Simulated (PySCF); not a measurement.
Si(H)2(I)2 anion (H2I2Si), SMILES I[SiH2]I (connectivity only; charge and spin as stated), charge -1, multiplicity 2.

The structure is a stationary point at PBE0-D3(BJ)/def2-SVPD. The spin state was assumed, not searched. The isomer is the one that the SMILES or the coordinates give; other isomers of the formula were not compared. The def2 effective core potentials stand for the cores of I; spin–orbit coupling is left out.

Calculation: PySCF with M06-2X/def2-TZVPD.

The molecule is in vacuum.

total energy: -886.06334 hartree
point group: C2v
α spin, highest occupied and lowest empty level: -2.02 and 2.79 eV
β spin, highest occupied and lowest empty level: -4.11 and 2.13 eV
dipole moment about the centre of nuclear charge: 0.08 D
mean static polarisability: 143.1 bohr³ (21.21 Å³)
polarisability, principal values: 102.0, 104.4, 222.9 bohr³
⟨S²⟩: 0.754 (pure state 0.75)
